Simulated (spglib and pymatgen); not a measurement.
```cif
data_Ca4Cl8
_chemical_formula_sum 'Ca4 Cl8'
_space_group_name_H-M_alt 'Pbcn'
_space_group_IT_number 60
_space_group_name_Hall '-P 2n 2ab'
_cell_length_a 6.30453
_cell_length_b 7.65895
_cell_length_c 6.93647
_cell_angle_alpha 90.000
_cell_angle_beta 90.000
_cell_angle_gamma 90.000
loop_
_atom_site_label
_atom_site_type_symbol
_atom_site_symmetry_multiplicity
_atom_site_Wyckoff_symbol
_atom_site_fract_x
_atom_site_fract_y
_atom_site_fract_z
_atom_site_occupancy
Ca1 Ca 4 c 0.00000 0.15325 0.75000 1
Cl1 Cl 8 d 0.23700 0.10865 0.42161 1
```

Question: Treat the ions as point charges Ca +2, Cl -1: what are the Madelung potentials and the lattice sum per formula unit?

Answer: Ewald energy -25.12 eV per CaCl2 (-2423 kJ/mol). Potentials: Ca (4c) -15.97 V, Cl (8d) 9.15 V (zero of potential: the cell average). This is the point-charge term alone, without repulsion, polarisation or covalency.

Coordinates from mp-571642 of the Materials Project (computed, not measured). (spglib and pymatgen; tolerance 0.01 Å.)
